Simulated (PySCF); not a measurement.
Gas-phase reaction: 4 SiH₂ClNH₂ + 2 HCl → Si(NH₂)₄ + 3 SiH₂Cl₂ + 4 H

Method: PySCF energies (xtb for GFN2) plus ideal-gas RRHO corrections (1 bar). † marks an energy on the PBE0/def2-TZVP geometry and frequencies; other levels use their own. CCSD(T) freezes the core. 6-31G* has spherical d functions here. Open shells (unrestricted): H (multiplicity 2); the rest are closed-shell singlets. GFN2 has no spin-polarisation term. B3LYP is the form with VWN-RPA correlation. SiH₂ClNH₂, Si(NH₂)₄: computed as isolated molecules; such fragments, hydroxides, amides, oligomers or adducts are transient or little studied in the gas. CCSD(T) isn't extrapolated to the basis-set limit. The harmonic model lacks anharmonicity and excited electronic states, which grow with temperature; levels with a mode under 35 cm⁻¹ are left out. Internal rotation in SiH₂ClNH₂, Si(NH₂)₄ is treated as a harmonic vibration of one conformer, which makes the entropy rough.

| level | ΔE electronic, kJ | ΔH°(298 K), kJ | ΔS°(298 K), J/K | ΔG°(1800 K), kJ |
|---|---|---|---|---|
| B3LYP/6-31G* | 792 | 736 | 109 | 466 |
| CCSD(T)/def2-SVP† | 755 | 699 | 106 | 436 |
| GFN2-xTB | 980 | 932 | 108 | 669 |
| PBE/def2-TZVP† | 734 | 678 | 106 | 414 |
| ωB97X-V/def2-TZVP† | 748 | 692 | 106 | 428 |
ΔH° is lowest at PBE/def2-TZVP† and highest at GFN2-xTB. No reference value is set beside these.
